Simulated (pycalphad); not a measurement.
Source of the numbers: pycalphad with the COST 507 light-alloy database (1999); pressure 1 atm. These are 1990s assessments: newer ones move some temperatures and phases. Kinetics are ignored, which matters at the lower temperatures.

Molar enthalpy of Al-3.29Ti (at.%) in equilibrium (SER reference):

```json
[
 {"T (K)": "1850", "H (kJ/mol)": "54.99", "phases": "LIQUID"},
 {"T (K)": "1775", "H (kJ/mol)": "52.57", "phases": "LIQUID"},
 {"T (K)": "1700", "H (kJ/mol)": "50.16", "phases": "LIQUID"},
 {"T (K)": "1625", "H (kJ/mol)": "47.75", "phases": "LIQUID"},
 {"T (K)": "1550", "H (kJ/mol)": "45.35", "phases": "LIQUID"},
 {"T (K)": "1475", "H (kJ/mol)": "42.95", "phases": "LIQUID"},
 {"T (K)": "1425", "H (kJ/mol)": "41.35", "phases": "LIQUID"},
 {"T (K)": "1400", "H (kJ/mol)": "40.55", "phases": "LIQUID"},
 {"T (K)": "1325", "H (kJ/mol)": "37.17", "phases": "LIQUID + AL3M_D022"},
 {"T (K)": "1250", "H (kJ/mol)": "33.88", "phases": "LIQUID + AL3M_D022"},
 {"T (K)": "1175", "H (kJ/mol)": "30.99", "phases": "LIQUID + AL3M_D022"},
 {"T (K)": "1100", "H (kJ/mol)": "28.31", "phases": "LIQUID + AL3M_D022"},
 {"T (K)": "1025", "H (kJ/mol)": "25.76", "phases": "LIQUID + AL3M_D022"},
 {"T (K)": "950", "H (kJ/mol)": "23.28", "phases": "LIQUID + AL3M_D022"},
 {"T (K)": "925", "H (kJ/mol)": "13.32", "phases": "FCC_A1 + AL3M_D022"},
 {"T (K)": "900", "H (kJ/mol)": "12.46", "phases": "FCC_A1 + AL3M_D022"},
 {"T (K)": "875", "H (kJ/mol)": "11.62", "phases": "FCC_A1 + AL3M_D022"},
 {"T (K)": "800", "H (kJ/mol)": "9.18", "phases": "FCC_A1 + AL3M_D022"},
 {"T (K)": "725", "H (kJ/mol)": "6.87", "phases": "FCC_A1 + AL3M_D022"},
 {"T (K)": "650", "H (kJ/mol)": "4.65", "phases": "FCC_A1 + AL3M_D022"},
 {"T (K)": "575", "H (kJ/mol)": "2.51", "phases": "FCC_A1 + AL3M_D022"},
 {"T (K)": "500", "H (kJ/mol)": "0.45", "phases": "FCC_A1 + AL3M_D022"}
]
```

Cooling from 1400 K to 925 K, across the freezing range, releases 27.2 kJ/mol, or 984 J/g. The slope is 32 J/(mol K) in the liquid and 35 J/(mol K) just below the solidus, where it includes any heat of precipitation. Liquidus 1376 K, solidus 938 K. Changes were sought between steps of 25 K, so a narrower field can be missed.

Database names, with the compositions (at.%) that they take in these runs: AL3M_D022: Al 75 Ti 25. FCC_A1 is fcc.
